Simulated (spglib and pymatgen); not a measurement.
Space group Cmc2₁ (No. 36); a = 3.8984 Å, b = 12.9901 Å, c = 10.0173 Å, α = 90.00°, β = 90.00°, γ = 90.00°

```json
[
 {"atom": "Lu", "site": "4a", "symmetry": "m..", "x": "0.0000", "y": "0.0019", "z": "0.5009"},
 {"atom": "Cu", "site": "4a", "symmetry": "m..", "x": "0.0000", "y": "0.4653", "z": "0.2503"},
 {"atom": "Pb", "site": "4a", "symmetry": "m..", "x": "0.0000", "y": "0.7448", "z": "0.2793"},
 {"atom": "S", "site": "4a", "symmetry": "m..", "x": "0.0000", "y": "0.0718", "z": "0.2498"},
 {"atom": "S", "site": "4a", "symmetry": "m..", "x": "0.0000", "y": "0.3635", "z": "0.0600"},
 {"atom": "S", "site": "4a", "symmetry": "m..", "x": "0.0000", "y": "0.3636", "z": "0.4406"}
]
```

Problem. Expand the sites to the full conventional cell.

Solution. 24 atoms, in fractional coordinates:

| atom | x | y | z |
|---|---|---|---|
| Lu | 0.0000 | 0.0019 | 0.5009 |
| Lu | 0.0000 | 0.9981 | 0.0009 |
| Lu | 0.5000 | 0.4981 | 0.0009 |
| Lu | 0.5000 | 0.5019 | 0.5009 |
| Cu | 0.0000 | 0.4653 | 0.2503 |
| Cu | 0.0000 | 0.5347 | 0.7503 |
| Cu | 0.5000 | 0.0347 | 0.7503 |
| Cu | 0.5000 | 0.9653 | 0.2503 |
| Pb | 0.0000 | 0.2552 | 0.7793 |
| Pb | 0.0000 | 0.7448 | 0.2793 |
| Pb | 0.5000 | 0.2448 | 0.2793 |
| Pb | 0.5000 | 0.7552 | 0.7793 |
| S | 0.0000 | 0.0718 | 0.2498 |
| S | 0.0000 | 0.9282 | 0.7498 |
| S | 0.5000 | 0.4282 | 0.7498 |
| S | 0.5000 | 0.5718 | 0.2498 |
| S | 0.0000 | 0.3635 | 0.0600 |
| S | 0.0000 | 0.6365 | 0.5600 |
| S | 0.5000 | 0.1365 | 0.5600 |
| S | 0.5000 | 0.8635 | 0.0600 |
| S | 0.0000 | 0.3636 | 0.4406 |
| S | 0.0000 | 0.6364 | 0.9406 |
| S | 0.5000 | 0.1364 | 0.9406 |
| S | 0.5000 | 0.8636 | 0.4406 |

Coordinates from mp-1222325 of the Materials Project (computed, not measured). By spglib and pymatgen, symprec 0.01 Å.
